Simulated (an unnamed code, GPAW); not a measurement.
# cyanobenzenedithiol between two Al chains: relaxation, then transmission at several levels, part 2 of 4

Wanted: T(E) of cyanobenzenedithiol between two Al chains at a relaxed geometry in two programs, beside the unrelaxed structure.

GPAW 26.7.0 and the unnamed code; unnamed-code plane waves; relaxation of the junction with the lead ends held (the session's first sound run).

So far. Step 2 (Relaxing the atoms): The relaxation lowered the energy of the cell by 2.19 eV.

## 3. Plane waves, PBE

Plane waves give the reference curve, free of the bias of atom-centred orbitals.

This step: unnamed-code plane waves; Landauer transmission by layers, zero bias (unnamed code).

Input file input.yaml:

```yaml
crystal:
  lattice:
    - [13.9935802874, 0.0, 0.0]
    - [0.0, 9.0, 0.0]
    - [0.0, 0.0, 39.2949590928]
  atoms:
    - { symbol: Al, position: [0.5, 0.5, 0.0305382682] }
    - { symbol: Al, position: [0.5, 0.5, 0.0916148046] }
    - { symbol: Al, position: [0.5, 0.5, 0.152691341] }
    - { symbol: Al, position: [0.5, 0.5, 0.2137678775] }
    - { symbol: Al, position: [0.5, 0.5, 0.2748444139] }
    - { symbol: Al, position: [0.5679513771, 0.5682228333, 0.3334790509] }
    - { symbol: Al, position: [0.5065875097, 0.4788272564, 0.3934048016] }
    - { symbol: S, position: [0.5795137118, 0.6161231862, 0.4346951995] }
    - { symbol: C, position: [0.5318086318, 0.5621268607, 0.4747258848] }
    - { symbol: H, position: [0.6596533262, 0.6295227115, 0.5013819981] }
    - { symbol: H, position: [0.3933867922, 0.4869147703, 0.457054938] }
    - { symbol: C, position: [0.5875413318, 0.5850582317, 0.5037013594] }
    - { symbol: C, position: [0.4387518827, 0.5042766493, 0.4793320657] }
    - { symbol: C, position: [0.5504404902, 0.5526409833, 0.5362193174] }
    - { symbol: C, position: [0.4023880353, 0.4706291473, 0.5113109004] }
    - { symbol: H, position: [0.32993492, 0.4273487783, 0.5137124407] }
    - { symbol: C, position: [0.5995536113, 0.5761826445, 0.5667763787] }
    - { symbol: C, position: [0.4560312717, 0.4948132077, 0.5410904835] }
    - { symbol: "N", position: [0.621973539, 0.5870125587, 0.5956845904] }
    - { symbol: S, position: [0.4058036325, 0.4578067016, 0.58118214] }
    - { symbol: Al, position: [0.505338134, 0.5394384561, 0.6250512836] }
    - { symbol: Al, position: [0.4667703176, 0.692446344, 0.6794302969] }
    - { symbol: Al, position: [0.5, 0.5, 0.7251555861] }
    - { symbol: Al, position: [0.5, 0.5, 0.7862321225] }
    - { symbol: Al, position: [0.5, 0.5, 0.847308659] }
    - { symbol: Al, position: [0.5, 0.5, 0.9083851954] }
    - { symbol: Al, position: [0.5, 0.5, 0.9694617318] }
kpoints:
  mp_grid: { grid: [1, 1, 2] }
hamiltonian:
  xc: pbe
scf:
  occupations: { method: fermi_dirac, width: 0.1 }
output:
  transmission:
    leads: [[0, 1]]
    e_range: [-2, 2]
    de: 0.025
    kmesh: [1, 1]
    reduced_basis: true
  write_potential: true
  write_density: true
  volumetric_format: npy
  elf: true
```

The run is started by

```sh
> dft run input.yaml --threads 4 --pin off --max-ram 8192MiB --backend cpu --events-out ev --progress --plain --runs-dir out
```

Numbers of over 12 decimals in the logs are rounded to 6 here.

What it wrote:

```text
[...]
Crystal: 27 atoms, lattice volume = 4948.894 Å³
Basis set: ecut = 420 eV, 96607 PW (Γ)
Bands: 72, of which v1, the nominal top of the filled ones, is band 45 counted from 1 (44 counted from 0)
Symmetry: 1 space group operations
[...]
k-points: 2
[...]
SCF iter   1: F=—  HF=-11491.952767 eV  |F-HF|=—  |Δ(HF+E_count)|=         —  Δρ=2.30e-3  dr2=2.18e0  ethr=1.77e-3  ⟨swp⟩=19.5  Hψ=1105  notcnv=0
[...]
SCF iter  15: F=-11491.602457 eV  HF=-11491.602457 eV  |F-HF|=1.64e-8  |Δ(HF+E_count)|=   1.15e-7  Δρ=7.97e-7  dr2=6.36e-8  ethr=1.11e-10  ⟨swp⟩=25.0  Hψ=695  notcnv=0
SCF 1 converged in 15 iterations: F = -11491.602457 eV  dr2 = 6.36e-8
[...]
transmission: 6 of 51 steps passed
transmission: 11 of 51 steps passed
[...]
transmission: 51 of 51 steps passed
WARN: The output density's exchange-correlation potential varies sharply where the density is thin. Do not read a vacuum level from v_tot or v_xc, or from such a field of the output density. On a cell that repeats whose density bears no net charge and no dipole along the vacuum's axis use v_es (v_loc + v_h of the components); under efield.dipole_correction with no amplitude use v_es + v_field, which holds any externa [...]
SCF converged after 15 iterations
Free energy (F): -11491.602457 eV
[...]
Internal energy: -11490.987864 eV  (E = F + TS)
E sigma→0 (E₀):  -11491.295160 eV
Entropy (-TS):   -0.614593 eV (-22.763 meV/atom)
Fermi energy:    -3.202470 eV
[...]
--- Band table (eV) ---
  k-point 0: bands = [... 41 lower, -3.5368, -3.4296, -3.3902, -3.2580, -3.1820, -3.0072, -2.9252, -2.7907, ... 23 higher]
  k-point 1: bands = [... 41 lower, -3.5370, -3.4334, -3.3891, -3.2480, -3.1844, -3.0310, -2.9188, -2.7146, ... 23 higher]
--- Transmission ---
  basis      : 1101 plane waves across, 51 finite elements along
  points     : 1, standing for a mesh of 1 x 1
  filling    : by the input's occupations and mesh, since the crystals that have channels conduct as metals do. If one of these is a semiconductor, that mesh has misplaced its level
  energies   : 161 from -2.000000 to 2.000000 eV about the Fermi level, 0.025000 eV apart; the leads are filled to 0.000000 eV, and channels, transmission and decay are at 0.000000 eV
  crystal 0  : Al1, at the sites [0, 1], period 2.4000 Å, over 24.00 Å; its Hamiltonian steps by up to 10.6 meV
    offset         : up to 0.0000 Å between an atom of the period and one for which it stands
    filled         : 14.0 meV over the level at which it is neutral
    channels       : 2.000000e0 a spin
    conductance    : 1.2304e14 S/m² at 300 K; may be off by some 0.0 % by where its bands' edges are placed, 0.0 % from the distance to neutral
  junction   : crystal 0 to crystal 0, 0.70 to 37.59 Å
    transmission   : 9.322642e-3 a spin
    conductance    : 5.8781e11 S/m² at 300 K (5.8774e11 on every other energy)
    error estimate : 0.0 % from the energy spacing and 0.0 % from band edges of the leads and from resonances (wavevectors taken as independent; lower de), 11.1 % from the steps of its leads' Hamiltonians or their offsets (lay more layers), 7.1 % from the distance to neutral
    resistance     : 1.6931e0 Ω µm² beyond half of each lead's own
```

Elapsed: 2.5 h, on 4 threads of AMD EPYC 7R43, shared host; peak memory 6.9 GiB.

Reading the cycles: dr2 is the Hartree energy of the density residual (eV), the measure of convergence; HF is the Harris–Foulkes estimate of the energy, which meets the free energy F at convergence.

Numbers from this step:

* free energy: -11491.6025 eV
* lead level: 0 eV from the Fermi level
* transmission at the Fermi level (one spin): 0.009323
* open channels of the lead at the Fermi level (one spin): 2
* step of the potential along the lead: 10.6 meV
* offset of the lead: 0 Å
* filling of the lead less its bulk value, in size: 14 meV
* conductance: 0.009555 G₀

One spin. The transmission, zone mean by energy, zero at the Fermi level:

| energy (eV) | transmission, zone mean |
| --- | --- |
| -2.000 | 0.0299 |
| -1.900 | 0.122 |
| -1.800 | 0.678 |
| -1.775 | 0.780 |
| -1.700 | 0.346 |
| -1.600 | 0.0915 |
| -1.500 | 0.0300 |
| -1.400 | 0.00743 |
| -1.300 | 1.5e-7 |
| -1.200 | 0 |
| -1.100 | 0 |
| -1.000 | 0 |
| -0.900 | 0 |
| -0.800 | 0 |
| -0.700 | 0 |
| -0.600 | 0 |
| -0.500 | 0 |
| -0.400 | 2.0e-6 |
| -0.300 | 7.1e-4 |
| -0.200 | 0.00243 |
| -0.100 | 0.00528 |
| 0.000 | 0.00932 |
| 0.100 | 0.0155 |
| 0.200 | 0.0266 |
| 0.300 | 0.0521 |
| 0.400 | 0.135 |
| 0.500 | 0.603 |
| 0.550 | 0.992 |
| 0.600 | 0.540 |
| 0.700 | 0.132 |
| 0.800 | 0.0635 |
| 0.900 | 0.0486 |
| 1.000 | 0.0526 |
| 1.100 | 0.0525 |
| 1.200 | 0.0652 |
| 1.300 | 0.0975 |
| 1.400 | 0.183 |
| 1.500 | 0.458 |
| 1.600 | 0.920 |
| 1.700 | 0.533 |
| 1.800 | 0.421 |
| 1.900 | 0.948 |
| 2.000 | 0.190 |

One spin. Table of open channels, zone mean by energy, zero at the Fermi level:

energy (eV), open channels, zone mean and a bar:
```
   -2.000       1.00 ##########
   -1.900       1.00 ##########
   -1.800       1.00 ##########
   -1.700       1.00 ##########
   -1.600       1.00 ##########
   -1.500       1.00 ##########
   -1.400       1.00 ##########
   -1.300       1.00 ##########
   -1.200       0.00 
   -1.100       0.00 
   -1.000       0.00 
   -0.900       0.00 
   -0.800       0.00 
   -0.700       0.00 
   -0.600       0.00 
   -0.500       0.00 
   -0.400       1.00 ##########
   -0.300       2.00 ####################
   -0.200       2.00 ####################
   -0.100       2.00 ####################
    0.000       2.00 ####################
    0.100       2.00 ####################
    0.200       2.00 ####################
    0.300       2.00 ####################
    0.400       2.00 ####################
    0.500       2.00 ####################
    0.600       2.00 ####################
    0.700       2.00 ####################
    0.800       2.00 ####################
    0.900       2.00 ####################
    1.000       3.00 ##############################
    1.100       3.00 ##############################
    1.200       3.00 ##############################
    1.300       3.00 ##############################
    1.400       3.00 ##############################
    1.500       3.00 ##############################
    1.600       3.00 ##############################
    1.700       3.00 ##############################
    1.800       3.00 ##############################
    1.900       3.00 ##############################
    2.000       3.00 ##############################
```

Crystal 0, spin -, k parallel (0, 0); distinct values, listed up to 1.5 1/Å. Table of Im kz of the slowest decaying states by energy, zero at the Fermi level:

```csv
energy (eV),decay 1 (Å⁻¹),decay 2 (Å⁻¹),decay 3 (Å⁻¹),decay 4 (Å⁻¹)
-2.0000,0.670,0.673,1.17,1.26
-1.7500,0.616,0.618,1.14,1.24
-1.5000,0.556,0.558,1.11,1.21
-1.2500,0.489,0.491,1.08,1.18
-1.0000,0.0785,0.410,0.414,1.05
-0.7500,0.103,0.313,0.318,1.02
-0.5000,0.116,0.167,0.175,0.985
-0.2500,0.121,0.951,1.07,1.10
0.0000,0.119,0.916,1.03,1.07
0.2500,0.110,0.880,1.00,1.04
0.5000,0.0935,0.841,0.968,1.01
0.7500,0.0631,0.801,0.934,0.977
1.0000,0.759,0.898,0.942,0.971
1.2500,0.714,0.860,0.906,0.936
1.5000,0.667,0.821,0.869,0.901
1.7500,0.615,0.780,0.830,0.863
2.0000,0.558,0.737,0.789,0.824
```

Crystal 0, spin -, k parallel (0, 0). The Re kz of states that move upwards by energy, zero at the Fermi level:

```csv
energy (eV),channel 1 (Å⁻¹),channel 2 (Å⁻¹),channel 3 (Å⁻¹)
-2.000,1.13,-,-
-1.800,1.16,-,-
-1.600,1.20,-,-
-1.400,1.24,-,-
-1.200,-,-,-
-1.000,-,-,-
-0.800,-,-,-
-0.600,-,-,-
-0.400,0.0148,-,-
-0.200,0.232,0.238,-
0.000,0.332,0.336,-
0.200,0.408,0.411,-
0.400,0.472,0.475,-
0.600,0.528,0.531,-
0.800,0.579,0.581,-
1.000,-1.26,0.626,0.628
1.200,-1.22,0.669,0.671
1.400,-1.19,0.710,0.712
1.600,-1.16,0.749,0.750
1.800,-1.14,0.786,0.787
2.000,-1.11,0.821,0.822
```

The electrostatic potential energy of an electron (with the applied field's), less the Fermi level, planar mean oscillates, so the rows of the table below give means over windows of 2 Å about each position, cut where the curve ends. Its first 14 maxima inside the range that stand out by 2 % of the span (Å: eV): 2.3: 3.97, 4.8: 3.97, 7.1: 3.95, 9.6: 3.90, 11.9: 3.74, 14.3: 3.72, 16.3: 3.34, 17.9: 3.25, 19.4: 2.78, 20.7: 2.74, 21.8: 2.87, 22.8: 2.58, 25.6: 3.57, 27.7: 3.46. Its first 14 minima: 1.2: 3.47, 3.6: 3.46, 6.0: 3.45, 8.4: 3.43, 10.9: 3.34, 13.1: 3.27, 15.6: 3.23, 17.2: 3.04, 18.8: 2.34, 19.9: 2.05, 21.1: 2.23, 22.4: 2.36, 23.3: 2.48, 26.6: 3.30.

The electrostatic potential energy of an electron (with the applied field's), less the Fermi level, planar mean by z; means over each step:

```csv
z (Å),"electrostatic potential energy of an electron (with the applied field's), less the Fermi level, planar mean (eV)"
0,3.73
2,3.71
4,3.66
6,3.62
8,3.63
10,3.62
12,3.51
14,3.49
16,3.24
18,2.92
20,2.47
22,2.53
24,2.94
26,3.39
28,3.38
30,3.64
32,3.69
34,3.69
36,3.65
38,3.63
```

Valence density, planar mean against z:

| z (Å) | valence density, planar mean (e/Å³) |
| --- | --- |
| 0 | 0.0113 |
| 1 | 0.00837 |
| 2 | 0.0110 |
| 3 | 0.0101 |
| 4 | 0.00914 |
| 5 | 0.0112 |
| 6 | 0.00815 |
| 7 | 0.0114 |
| 8 | 0.00905 |
| 9 | 0.0104 |
| 10 | 0.0107 |
| 11 | 0.00897 |
| 12 | 0.0114 |
| 13 | 0.00881 |
| 14 | 0.0110 |
| 15 | 0.0102 |
| 16 | 0.0151 |
| 17 | 0.0331 |
| 18 | 0.0358 |
| 19 | 0.0559 |
| 20 | 0.0646 |
| 21 | 0.0558 |
| 22 | 0.0465 |
| 23 | 0.0659 |
| 24 | 0.0279 |
| 25 | 0.0108 |
| 26 | 0.0118 |
| 27 | 0.0124 |
| 28 | 0.0133 |
| 29 | 0.00958 |
| 30 | 0.0113 |
| 31 | 0.00822 |
| 32 | 0.0113 |
| 33 | 0.00882 |
| 34 | 0.0105 |
| 35 | 0.0106 |
| 36 | 0.00866 |
| 37 | 0.0113 |
| 38 | 0.00818 |
| 39 | 0.0112 |

Electrostatic potential energy in the ca plane at fractional y = 0.479, with atoms of Al and H and C and S within 0.2 Å of it. With pseudopotentials it is smooth inside the atoms' cores, unlike the true potential.

Ten even steps from '0' (-22 eV) to '9' (1 eV), each cell a mean:
```
99999999999999999999999999999999999999999999
99999999999999999999999999999999999999999999
99999999999999999999999999999999999999999999
99999999999999999999999999999999999999999999
99999999999999999999999999999999999999999999
99999999999999999999999999999999999999999999
99999999999999999999999999999999999999999999
99999999999999999999999999999999999999999999
99999999999999889998877888999999999999999999
88777888899888778767766788877889999998788998
63112578887667877414677887422479999863124775
50451168887546887523678875100158999731421451
62110378986102565100154455300268999841211551
87556788852000000000100002666789999975446887
99999998710333000156510002788999999999889999
99999999877888633689864347899999999999999999
99999999999999877899999999999999999999999999
99999999999999999999999999999999999999999999
99999999999999999999999999999999999999999999
99999999999999999999999999999999999999999999
99999999999999999999999999999999999999999999
99999999999999999999999999999999999999999999
99999999999999999999999999999999999999999999
99999999999999999999999999999999999999999999
```
Columns run along c (16.0 Å, from fractional 0.37 to 0.78 of the cell; values clipped at the 3rd and 97th percentile), rows up along a (14.0 Å). Atoms in or near the plane, at fractional coordinates: Al at (0.39, 0.51), H at (0.46, 0.39), C at (0.51, 0.40), C at (0.54, 0.46), S at (0.58, 0.41), Al at (0.73, 0.50).

Valence density in the ca plane at fractional y = 0.479, with atoms of Al and H and C and S within 0.2 Å of it. It is the smooth field of the valence electrons, not physical close to the nuclei.

Ten steps, logarithmic in the rise over the least value, from '0' (0.0 e/Å³) to '9' (1.8 e/Å³), each cell a mean:
```
00000000000000000000000000000000000000000000
00000000000000000000000000000000000000000000
00000000000000000000000000000000000000000000
00000000000000000000000000000000000000000000
00000000000000000000000000000000000000000000
00000000000000000000000000000000000000000000
00000000000000000000011110000000000000000000
00011211100112111112233332100000000000000000
22233443222344433345555553211000001111111111
33445554445556666666666554332211122333333333
54455555567665678876544444444332334444555554
43455444678754578875444554445433345433566643
44444334689976789998777765444433345544566654
44443236899999999999888875433322234444444444
22222247998899998778888864221111122222222232
11100124554468875346787642100000001111111111
00000001111235653223444321000000000000000000
00000000000012221000111100000000000000000000
00000000000000000000000000000000000000000000
00000000000000000000000000000000000000000000
00000000000000000000000000000000000000000000
00000000000000000000000000000000000000000000
00000000000000000000000000000000000000000000
00000000000000000000000000000000000000000000
```
Columns run along c (16.0 Å, from fractional 0.38 to 0.79 of the cell), rows up along a (14.0 Å). Atoms in or near the plane, at fractional coordinates: Al at (0.39, 0.51), H at (0.46, 0.39), C at (0.51, 0.40), C at (0.54, 0.46), S at (0.58, 0.41), Al at (0.73, 0.50), Al at (0.79, 0.50).

ELF in the ca plane at fractional y = 0.479, with atoms of Al and H and C and S within 0.2 Å of it. It is the smooth field of the valence electrons, not physical close to the nuclei.

Ten even steps from '0' (0.00 × 1e-1) to '9' (9.97 × 1e-1), each cell a mean:
```
00000000000000000000000000000000000000000000
00000000000000000000000000000000000000000000
00000000000000000000000000000000000000000000
00000000000000000000000000000000000000000000
00000000000000000000000000000000000000000000
00000000111211000000000000000000000000000000
00000011234442100001232000000000000011222100
21111223466765310013554100012210001233455200
43223456677777521125775200134432234555666310
76545778765688753246775323566666666555554324
88744799863588972257754456664356764322222358
99513389864578943315531257741026874112343138
99622489752368975455300256664346436657887437
88767888631147999986215886378468648843787435
66566776420026899973039998566346435754675201
33333443210013678741028984126897203799974100
11111111000001245310002420027998201688763000
00000000000000011100000000015885000245431000
00000000000000000000000000001220000011100000
00000000000000000000000000000000000000000000
00000000000000000000000000000000000000000000
00000000000000000000000000000000000000000000
00000000000000000000000000000000000000000000
00000000000000000000000000000000000000000000
```
Columns run along c (16.0 Å, from fractional 0.24 to 0.65 of the cell), rows up along a (14.0 Å). Atoms in or near the plane, at fractional coordinates: Al at (0.27, 0.50), Al at (0.39, 0.51), H at (0.46, 0.39), C at (0.51, 0.40), C at (0.54, 0.46), S at (0.58, 0.41).

The largest of the program's own error estimates on the conductance is 11 %. T at the Fermi level is 0.00932 of 2 open channels a spin.

(Continued in part 3 of 4.)

[Logs are printed without paths, hosts, clocks, repeated set-up lines and the standing remarks that a program may print on its own settings, such as how far it seeks lower states.]

[Hosts, paths, dates, database ids (printed as entryN), source tags and the programs' standing remarks are cut or masked in the printed files.]
